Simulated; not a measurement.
The program is run on CaI₂ (P1, 6 atoms in the cell), and the run fails. The aim is a self-consistent single point with DFT, PBE, plane waves, default PAW files.

Cell that was meant: a = 3.9437 Å, b = 3.9437 Å, c = 15.3395 Å, α = 90.00°, β = 90.00°, γ = 120.00°.

Part of the input:

```yaml
  lattice:
    - [3.943727, 0.000000, 0.000000]
    - [-1.971864, 3.415368, 0.000000]
    - [1.971863, 3.415368, 0.000000]
  atoms:
    - { symbol: Ca, position: [0.320161, 0.661725, 0.251410] }
    - { symbol: Ca, position: [0.663541, 0.354605, 0.758165] }
```

Output (repeated stretches shortened):

```
Error: invalid value for `crystal.lattice`: the lattice is degenerate (Ω = 0 Å³): its volume is under 1e-10 Å³
```

Q: Read the log: what does the program object to, and what is the fix?

A: The fault is linearly dependent lattice vectors. Three vectors in one plane span no volume, and the reciprocal lattice does not exist. To fix it, correct the lattice vector. The program stopped before any SCF iteration.

The sound input it was made from differs as follows (other fixes are possible):
```diff
-    - [1.971863, 3.415368, 0.000000]
+    - [0.000000, 0.000000, 15.339489]
```

With that input, the run converged in 8 iterations: free energy E − TS (on the zero of these files) -33692.9639 eV; top of the valence band (on the code's own zero) 6.48 eV; gap on the k-point mesh 2.20 eV; pressure 9.41 GPa; largest force (vector length) 2.237 eV/Å (DFT, PBE, plane waves, default PAW files).

On the sound input: the starting cell was generated: these elements placed on a structure prototype, without a prior relaxation; it need not be a known phase or ordering of this composition. Its atoms were displaced at random. Spin-orbit coupling is off. With a pressure of about 9 GPa the cell is away from its equilibrium volume at this level. Forces in this geometry exceed 1 eV/Å. The program's pressure includes its estimate of the finite-basis (Pulay) stress.
